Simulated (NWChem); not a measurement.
Species: C2H5AlO2; SMILES C=[CH][Al]([OH])[OH]

```xyz
10

Al    -0.0206    -0.4716     0.0000
C     -0.7980     1.2942     0.0000
C     -0.0309     2.3955     0.0000
H     -1.8866     1.4422     0.0000
H     -0.4525     3.4094     0.0000
H      1.0644     2.3373     0.0000
O      1.6787    -0.5584     0.0000
H      2.2489    -1.3261     0.0000
O     -1.0434    -1.8304     0.0000
H     -0.8165    -2.7596     0.0000
```
Atoms are numbered in this order, from 1.

Program: NWChem. Geometry: optimised at PBE0/def2-SVP. Level B3LYP/def2-SVP: energy and gradient on several grids; changes count from the extra-fine grid, which is no exact limit either.

```tsv
grid	size of the energy change (μHa)	largest change of a gradient component (μHa/bohr)
xcoarse	8000	4000
coarse	40	70
medium	< 10	< 30
fine	< 10	< 30
xfine	< 10	< 30
```
